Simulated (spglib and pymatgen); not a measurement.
Space group I-43d (No. 220); a = 10.726 Å, b = 10.726 Å, c = 10.726 Å, α = 90.00°, β = 90.00°, γ = 90.00°

| atom | site | symmetry | x | y | z |
|---|---|---|---|---|---|
| Ba | 16c | .3. | 0.0721 | 0.0721 | 0.0721 |
| Bi | 12a | -4.. | 0.0000 | 0.2500 | 0.3750 |

Problem. List all atoms of the conventional cell.

Solution. 28 atoms, in fractional coordinates:

```json
[
 {"atom": "Ba", "x": "0.0721", "y": "0.0721", "z": "0.0721"},
 {"atom": "Ba", "x": "0.0721", "y": "0.9279", "z": "0.4279"},
 {"atom": "Ba", "x": "0.1779", "y": "0.3221", "z": "0.6779"},
 {"atom": "Ba", "x": "0.1779", "y": "0.6779", "z": "0.8221"},
 {"atom": "Ba", "x": "0.3221", "y": "0.3221", "z": "0.3221"},
 {"atom": "Ba", "x": "0.3221", "y": "0.6779", "z": "0.1779"},
 {"atom": "Ba", "x": "0.4279", "y": "0.0721", "z": "0.9279"},
 {"atom": "Ba", "x": "0.4279", "y": "0.9279", "z": "0.5721"},
 {"atom": "Ba", "x": "0.5721", "y": "0.4279", "z": "0.9279"},
 {"atom": "Ba", "x": "0.5721", "y": "0.5721", "z": "0.5721"},
 {"atom": "Ba", "x": "0.6779", "y": "0.1779", "z": "0.3221"},
 {"atom": "Ba", "x": "0.6779", "y": "0.8221", "z": "0.1779"},
 {"atom": "Ba", "x": "0.8221", "y": "0.1779", "z": "0.6779"},
 {"atom": "Ba", "x": "0.8221", "y": "0.8221", "z": "0.8221"},
 {"atom": "Ba", "x": "0.9279", "y": "0.4279", "z": "0.0721"},
 {"atom": "Ba", "x": "0.9279", "y": "0.5721", "z": "0.4279"},
 {"atom": "Bi", "x": "0.0000", "y": "0.2500", "z": "0.3750"},
 {"atom": "Bi", "x": "0.0000", "y": "0.7500", "z": "0.1250"},
 {"atom": "Bi", "x": "0.1250", "y": "0.0000", "z": "0.7500"},
 {"atom": "Bi", "x": "0.2500", "y": "0.3750", "z": "0.0000"},
 {"atom": "Bi", "x": "0.2500", "y": "0.6250", "z": "0.5000"},
 {"atom": "Bi", "x": "0.3750", "y": "0.0000", "z": "0.2500"},
 {"atom": "Bi", "x": "0.5000", "y": "0.2500", "z": "0.6250"},
 {"atom": "Bi", "x": "0.5000", "y": "0.7500", "z": "0.8750"},
 {"atom": "Bi", "x": "0.6250", "y": "0.5000", "z": "0.2500"},
 {"atom": "Bi", "x": "0.7500", "y": "0.1250", "z": "0.0000"},
 {"atom": "Bi", "x": "0.7500", "y": "0.8750", "z": "0.5000"},
 {"atom": "Bi", "x": "0.8750", "y": "0.5000", "z": "0.7500"}
]
```

Structure: Materials Project mp-30892, relaxed with DFT. Worked out with spglib and pymatgen to 0.01 Å.
